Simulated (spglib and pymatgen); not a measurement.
```cif
data_Cs8P8Pd4
_chemical_formula_sum 'Cs8 P8 Pd4'
_space_group_name_H-M_alt 'Cmcm'
_space_group_IT_number 63
_space_group_name_Hall '-C 2c 2'
_cell_length_a 6.90895
_cell_length_b 15.01393
_cell_length_c 6.22678
_cell_angle_alpha 90.000
_cell_angle_beta 90.000
_cell_angle_gamma 90.000
loop_
_atom_site_label
_atom_site_type_symbol
_atom_site_symmetry_multiplicity
_atom_site_Wyckoff_symbol
_atom_site_fract_x
_atom_site_fract_y
_atom_site_fract_z
_atom_site_occupancy
Cs1 Cs 4 c 0.00000 0.21261 0.75000 1
Cs2 Cs 4 c 0.00000 0.41718 0.25000 1
P1 P 8 g 0.15611 0.09934 0.25000 1
Pd1 Pd 4 a 0.00000 0.00000 0.00000 1
```

Problem. Decompose the zone-centre vibrations into irreducible representations and say which are IR or Raman active.

Solution. Point group mmm, 10 atoms in the primitive cell, 30 modes. Γ = 4Ag + 4B1g + B2g + 3B3g + 2Au + 5B1u + 6B2u + 5B3u. Acoustic: B1u + B2u + B3u. IR active: 4B1u + 5B2u + 4B3u. Raman active: 4Ag + 4B1g + B2g + 3B3g. Silent: 2Au. (Labels as in phonopy's character tables, standard setting.)

Problem. Can this crystal be polar, piezoelectric or chiral, and how many independent tensor components has it?

Solution. 
* **Point group**: mmm
* **Centre of inversion**: yes
* **Chiral (Sohncke) group**: no
* **Spontaneous polarisation**: forbidden
* **Dielectric tensor**: 3 independent; non-zero ε11, ε22, ε33
* **Piezoelectric tensor**: all zero
* **Elastic tensor**: 9 independent; non-zero C11, C12, C13, C22, C23, C33, C44, C55, C66

(Cartesian frame: a along x, b in the xy plane; Voigt indices.)

The structure is the DFT-relaxed one (GGA, GGA+U or r2SCAN) of Materials Project entry mp-1205610. By spglib and pymatgen, symprec 0.01 Å.
